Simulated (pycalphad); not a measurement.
# Freezing of Ta-Al alloys with rising Al

CALPHAD calculation (pycalphad, COST 507 light-alloy database (1999)), 1 atm. No gas phase is included, though pure Al would boil below 2666 °C. These are 1990s assessments: newer ones move some temperatures and phases. Phase fractions are per mole of atoms.

Scheil-Gulliver runs (no diffusion in the solid, steps of 4 K) beside full equilibrium.

```csv
alloy,liquidus (°C),"Scheil, half solid (°C)","Scheil, 80 % solid (°C)","Scheil, invariant end (°C)",liquid left at that end,equilibrium solidus (°C)
Ta-17.7Al (at.%),2666,2195,1855,1547,0.08,1997
Ta-26.55Al (at.%),2400,1959,1678,1547,0.14,1997
Ta-35.4Al (at.%),2010,1874,1549,1547,0.20,1689
```
